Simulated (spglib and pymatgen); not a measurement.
Space group Im-3 (No. 204); a = 8.099 Å, b = 8.099 Å, c = 8.099 Å, α = 90.00°, β = 90.00°, γ = 90.00°

```tsv
atom	site	symmetry	x	y	z
Pr	2a	m-3.	0.0000	0.0000	0.0000
P	24g	m..	0.0000	0.3575	0.1431
Os	8c	.-3.	0.2500	0.2500	0.2500
```

What layers does a cut along (110) meet, and what is the surface unit cell?

Surface mesh 7.014 Å × 7.014 Å, angle 109.5°, area 46.39 Å². The stacking repeats (up to a lateral shift) every 5.727 Å. Layers (atoms within 0.1 Å grouped), per mesh:

```tsv
layer	height (Å)	atoms	gap to next (Å)
1	0.00	P	0.41
2	0.41	P2	0.82
3	1.23	Pr Os2	0.82
4	2.05	P2	0.41
5	2.46	P	0.82
6	3.27	P2	0.82
7	4.09	P2 Os2	0.82
8	4.91	P2	0.82
```

Structure: Materials Project mp-1188990, relaxed with DFT. (spglib and pymatgen; tolerance 0.01 Å.)
